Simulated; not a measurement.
Space group Cmcm (No. 63); a = 2.8532 Å, b = 8.3112 Å, c = 3.8066 Å, α = β = γ = 90.00°

```csv
atom,site,symmetry,x,y,z
Si,4c,m2m,0.0000,0.5961,0.2500
Fe,4c,m2m,0.0000,0.1285,0.7500
```

Compute the powder pattern for neutron radiation (λ = 1.5401 Å).

Simulated powder pattern, neutron, λ = 1.5401 Å (kinematic, ideal powder, no thermal factors, coherent scattering alone; the 30 strongest lines at most, above 1 %, up to 2θ = 90°):

```tsv
2θ (°)	d (Å)	I/Imax (%)	hkl
21.36	4.156	1.1	(020)
31.84	2.807	29	(021)
33.16	2.699	8.5	(110)
40.95	2.202	100	(111)
43.51	2.078	42	(040)
45.59	1.988	18	(130)
47.73	1.903	42	(002)
49.95	1.824	5.4	(041)
51.83	1.762	83	(131)
59.35	1.555	6.2	(112)
65.34	1.427	26	(200)
66.55	1.403	42	(042)
68.14	1.375	20	(132)
69.92	1.344	24	(151)
72.54	1.302	13	(061)
74.53	1.272	14	(221)
78.77	1.214	6.8	(023)
81.80	1.176	33	(240)
84.23	1.148	34	(113)
84.39	1.146	1.3	(152)
84.84	1.142	37	(202)
86.52	1.124	5.1	(241)
86.87	1.120	1.2	(062)
89.25	1.096	18	(170)
```

The structure was relaxed: PBE, not spin-polarised, no dispersion term. These elements were put into this structure type; it need not be a real phase. (spglib and pymatgen; tolerance 0.01 Å.)
